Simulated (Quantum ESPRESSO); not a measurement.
```xyz
10
Lattice="0.0000 4.7718 4.7718 4.7718 0.0000 4.7718 4.7718 4.7718 0.0000" Properties=species:S:1:pos:R:3 pbc="T T T"
Rb     7.1577     7.1577     7.1577
Rb     2.3859     2.3859     2.3859
Rb     4.7718     4.7718     4.7718
Y      0.0000     0.0000     0.0000
F      2.1569     4.7718     4.7718
F      7.3866     4.7718     4.7718
F      4.7718     2.1569     4.7718
F      4.7718     7.3866     4.7718
F      4.7718     4.7718     2.1569
F      4.7718     4.7718     7.3866
```
Geometry: a computed entry of the Materials Project; it was not checked against measured cells. It is Rb3YF6 in Fm-3m; whether this form has been observed was not checked. Stability against distortions was not tested. The run has no spin polarisation.

A lattice sum over point charges, one formal value an element (Rb +1, Y +3, F -1), with no Sternheimer factor, costs far less than a self-consistent run. Taken along the main axis of each site's self-consistent tensor, it gives:

| site | V along that axis, point charges (a.u.) |
|---|---|
| F (atoms 5, 6, 7, 8, 9, 10) | 0.076 |

Task: How do the values of a PBE PAW density (pw.x of a modified build of Quantum ESPRESSO, JTH datasets) with the all-electron reconstruction of Petrilli and co-workers compare?

Result: 
```tsv
site	Vzz, PAW (a.u.)	PAW over point charges
F	-0.072	-1.0
```
Along that axis the sign differs on F.  Cores are frozen. Against all-electron runs on small test molecules, this scheme's |Vzz| missed by −6 to +4 % (−29 % in KF) on F.
